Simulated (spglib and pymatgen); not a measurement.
```cif
data_Co2Dy16Ga6
_chemical_formula_sum 'Dy16 Ga6 Co2'
_space_group_name_H-M_alt 'P63mc'
_space_group_IT_number 186
_space_group_name_Hall 'P 6c -2c'
_cell_length_a 10.02619
_cell_length_b 10.02619
_cell_length_c 6.91805
_cell_angle_alpha 90.000
_cell_angle_beta 90.000
_cell_angle_gamma 120.000
loop_
_atom_site_label
_atom_site_type_symbol
_atom_site_symmetry_multiplicity
_atom_site_Wyckoff_symbol
_atom_site_fract_x
_atom_site_fract_y
_atom_site_fract_z
_atom_site_occupancy
Dy1 Dy 6 c 0.34532 0.17266 0.01037 1
Dy2 Dy 2 b 0.66667 0.33333 0.32761 1
Dy3 Dy 6 c 0.07321 0.53661 0.20738 1
Dy4 Dy 2 a 0.00000 0.00000 0.23143 1
Ga1 Ga 6 c 0.32678 0.16339 0.46021 1
Co1 Co 2 b 0.33333 0.66667 0.44448 1
```

Question: Which lines does a powder of this crystal give with Ag Kα radiation (λ = 0.560885 Å)?

Answer: Simulated powder pattern, Ag Kα, λ = 0.560885 Å (kinematic, ideal powder, no thermal factors, no anomalous dispersion; the 30 strongest lines at most, above 1 %, up to 2θ = 30°):

| 2θ (°) | I/Imax (%) | hkl |
|---|---|---|
| 8.75 | 17 | (2 0 -2 1) |
| 10.85 | 46 | (2 1 -3 1) |
| 11.31 | 22 | (1 1 -2 2) |
| 11.90 | 100 | (2 0 -2 2) |
| 12.06 | 20 | (3 0 -3 1) |
| 12.85 | 92 | (2 2 -4 0) |
| 13.37 | 5.3 | (3 1 -4 0) |
| 14.46 | 12 | (1 0 -1 3) |
| 14.52 | 8.8 | (3 0 -3 2) |
| 17.55 | 19 | (4 0 -4 2) |
| 17.65 | 5.2 | (4 1 -5 1) |
| 18.66 | 7.0 | (0004) |
| 19.17 | 11 | (5 0 -5 1) |
| 19.39 | 7.9 | (3 1 -4 3) |
| 19.43 | 13 | (4 1 -5 2) |
| 20.10 | 6.1 | (2 0 -2 4) |
| 20.72 | 5.3 | (5 1 -6 0) |
| 21.44 | 21 | (3 2 -5 3) |
| 21.48 | 12 | (3 3 -6 2) |
| 21.81 | 11 | (4 2 -6 2) |
| 22.35 | 11 | (6 0 -6 0) |
| 22.72 | 15 | (2 2 -4 4) |
| 23.03 | 5.5 | (3 1 -4 4) |
| 23.75 | 6.0 | (5 2 -7 1) |
| 24.25 | 5.7 | (6 0 -6 2) |
| 24.57 | 7.4 | (2 0 -2 5) |
| 25.86 | 6.1 | (4 4 -8 0) |
| 27.79 | 7.1 | (5 3 -8 2)+(7 0 -7 2) |
| 28.03 | 6.2 | (5 1 -6 4) |
| 29.78 | 7.3 | (7 1 -8 2) |

Coordinates from mp-1191058 of the Materials Project (computed, not measured). Analysis: spglib and pymatgen, 0.01 Å.
